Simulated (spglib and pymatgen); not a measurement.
```yaml
crystal:
  lattice:
    - [4.82861, 0.00000, 0.00000]
    - [0.00000, 4.82861, 0.00000]
    - [0.00000, 0.00000, 4.82861]
  atoms:
    - { symbol: Mg, position: [0.00000, 0.50000, 0.50000] }
    - { symbol: Mg, position: [0.50000, 0.50000, 0.00000] }
    - { symbol: Mg, position: [0.50000, 0.00000, 0.50000] }
    - { symbol: Mg, position: [0.00000, 0.00000, 0.00000] }
    - { symbol: O, position: [0.41058, 0.08942, 0.91058] }
    - { symbol: O, position: [0.58942, 0.91058, 0.08942] }
    - { symbol: O, position: [0.08942, 0.91058, 0.41058] }
    - { symbol: O, position: [0.91058, 0.08942, 0.58942] }
    - { symbol: O, position: [0.91058, 0.41058, 0.08942] }
    - { symbol: O, position: [0.08942, 0.58942, 0.91058] }
    - { symbol: O, position: [0.58942, 0.58942, 0.58942] }
    - { symbol: O, position: [0.41058, 0.41058, 0.41058] }
```

**Question.** Give the reciprocal lattice vectors (with 2π) and the volume of the Brillouin zone.

**Answer.** rows in 1/Å:
```
1.3012  0.0000  0.0000
0.0000  1.3012  0.0000
0.0000  0.0000  1.3012
```

Zone volume 2.203 Å⁻³.

**Question.** How many irreducible k-points remain of a Γ-centred 5×5×5 mesh, with time reversal?

**Answer.** 11 of 125.

Coordinates from mp-2589 of the Materials Project (computed, not measured). Worked out with spglib and pymatgen to 0.01 Å.
